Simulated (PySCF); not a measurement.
Gas-phase reaction: 2 CH3OH ⇌ C2H4 + 2 O + 2 H2

Computed with PySCF and rigid-rotor harmonic-oscillator thermochemistry at 1 bar. The comparison is the NASA 1993 polynomial table, which mixes measured and estimated data. † marks an energy on the PBE0/def2-TZVP geometry and frequencies; other levels use their own. MP2 and CCSD(T) freeze the core. 6-31G* has spherical d functions here. Open shells (unrestricted): O (multiplicity 3, electronic degeneracy 9); the rest are closed-shell singlets. Spin-orbit splitting is ignored; it lowers the true energy and changes the entropy of O. B3LYP is the form with VWN-RPA correlation. MP2 isn't extrapolated to the basis-set limit; its ΔH°(298 K) is 925.3 kJ in def2-SVP and 983.3 kJ in def2-TZVPP. CCSD(T) isn't extrapolated to the basis-set limit; its ΔH°(298 K) is 863.5 kJ in def2-SVP and 912.8 kJ in def2-TZVPP. The harmonic model lacks anharmonicity and excited electronic states, which grow with temperature; levels with a mode under 35 cm⁻¹ are left out. Internal rotation in CH3OH is treated as a harmonic vibration of one conformer, which makes the entropy rough.

ΔH° and ΔS° at 298 K: table 953 kJ, 323 J/K; B3LYP/6-31G* 904 kJ, 328 J/K; CCSD(T)/def2-SVP† 864 kJ, 327 J/K; MP2/def2-TZVPP† 983 kJ, 327 J/K; PBE0/def2-SVP† 970 kJ, 327 J/K; LDA/def2-TZVP† 1233 kJ, 327 J/K.

With the heat capacities included, give log10 K at 600, 800, 1000, 1200, 2000 K for each.


```json
[
 {"T (K)": "600", "table": "-65.5", "B3LYP/6-31G*": "-61.1", "CCSD(T)/def2-SVP†": "-57.6", "MP2/def2-TZVPP†": "-68.1", "PBE0/def2-SVP†": "-66.9", "LDA/def2-TZVP†": "-89.8"},
 {"T (K)": "800", "table": "-44.4", "B3LYP/6-31G*": "-41.1", "CCSD(T)/def2-SVP†": "-38.5", "MP2/def2-TZVPP†": "-46.3", "PBE0/def2-SVP†": "-45.5", "LDA/def2-TZVP†": "-62.6"},
 {"T (K)": "1000", "table": "-31.7", "B3LYP/6-31G*": "-29.0", "CCSD(T)/def2-SVP†": "-27.0", "MP2/def2-TZVPP†": "-33.3", "PBE0/def2-SVP†": "-32.6", "LDA/def2-TZVP†": "-46.3"},
 {"T (K)": "1200", "table": "-23.2", "B3LYP/6-31G*": "-21.0", "CCSD(T)/def2-SVP†": "-19.3", "MP2/def2-TZVPP†": "-24.5", "PBE0/def2-SVP†": "-23.9", "LDA/def2-TZVP†": "-35.4"},
 {"T (K)": "2000", "table": "-6.0", "B3LYP/6-31G*": "-4.8", "CCSD(T)/def2-SVP†": "-3.9", "MP2/def2-TZVPP†": "-7.0", "PBE0/def2-SVP†": "-6.7", "LDA/def2-TZVP†": "-13.6"}
]
```
Ten kJ in ΔG° is worth 0.87 decades in K at 600 K and 0.26 at 2000 K. Holding ΔH° and ΔS° at their 298 K values would give -8.0 (table), -6.5 (B3LYP/6-31G*), -5.5 (CCSD(T)/def2-SVP†) at 2000 K.
